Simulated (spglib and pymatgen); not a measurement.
```
Ba(MnAs)2
1.0
   -2.13184     2.13184     6.69048
    2.13184    -2.13184     6.69048
    2.13184     2.13184    -6.69048
Ba Mn As
1 2 2
Cartesian
  0.00000   0.00000   0.00000
  0.00000   2.13184   3.34524
  2.13184   0.00000   3.34524
  0.00000   0.00000   8.53813
  0.00000   0.00000   4.84284
```

Task: Compute the reciprocal basis b1, b2, b3 (a_i·b_j = 2π δ_ij).

Result: rows in 1/Å:
```
0.0000  1.4737  0.4696
1.4737  0.0000  0.4696
1.4737  1.4737  0.0000
```

Zone volume 2.039 Å⁻³.

Task: Reduce the Γ-centred 11×11×11 Monkhorst–Pack mesh by symmetry and time reversal: how many points are left?

Result: 126 of 1331.

Task: Give a standard band path and its points in this reciprocal basis.

Result: One answer among several that fit: the path of Hinuma et al. (seekpath, lattice type tI2): Γ–X, X–P, P–N, N–Γ, Γ–M, M–S, S_0–Γ, X–R, G–M.

```
point       k1      k2       k3
-----  -------  ------  -------
Γ       0.0000  0.0000   0.0000
X       0.0000  0.0000   0.5000
P       0.2500  0.2500   0.2500
N       0.0000  0.5000   0.0000
M       0.5000  0.5000  -0.5000
S       0.2754  0.7246  -0.2754
S_0    -0.2754  0.2754   0.2754
R      -0.0508  0.0508   0.5000
G       0.5000  0.5000  -0.0508
```

Coordinates from mp-15608 of the Materials Project (computed, not measured). (spglib and pymatgen; tolerance 0.01 Å.)
